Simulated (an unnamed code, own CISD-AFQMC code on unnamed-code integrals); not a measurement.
H2NS, SMILES `N[S+]` (excited triplet) (charge 1, multiplicity 3). This triplet is an excited state, 0.64 eV above the relaxed singlet at the level composite: frozen-core CCSD(T) with HF/cc-pV5Z and the correlation energy extrapolated as X^-3 from cc-pVQZ and cc-pV5Z, plus CCSDT(Q) minus CCSD(T) in cc-pVTZ // B3LYP-D3(BJ)/def2-TZVP (unnamed code).

Z-matrix (Å, degrees):
```
N
H 1 1.0210
H 1 1.0210 2 117.32
S 1 1.6010 2 121.34 3 180.00
```
Charge +1, spin multiplicity 3.

Frozen-core energies in cc-pVDZ from the unnamed code at a geometry from B3LYP-D3(BJ)/def2-TZVP; the HF reference has <S^2> = 2.03 and the T1 diagnostic is 0.014.

```json
[
 {"level": "HF", "energy (Ha)": "-452.82047", "difference from CCSDTQ (mHa)": "298.73"},
 {"level": "MP2", "energy (Ha)": "-453.08349", "difference from CCSDTQ (mHa)": "35.71"},
 {"level": "CCSD", "energy (Ha)": "-453.10983", "difference from CCSDTQ (mHa)": "9.37"},
 {"level": "CCSD(T)", "energy (Ha)": "-453.11783", "difference from CCSDTQ (mHa)": "1.37"},
 {"level": "CCSDT", "energy (Ha)": "-453.11849", "difference from CCSDTQ (mHa)": "0.70"},
 {"level": "CCSDT(Q)", "energy (Ha)": "-453.11924", "difference from CCSDTQ (mHa)": "-0.05"},
 {"level": "phaseless AFQMC, CISD trial (own CISD-AFQMC code on the unnamed code integrals; ±0.34 mHa)", "energy (Ha)": "-453.11867", "difference from CCSDTQ (mHa)": "0.53"},
 {"level": "CCSDTQ", "energy (Ha)": "-453.11920", "difference from CCSDTQ (mHa)": "0.00"}
]
```
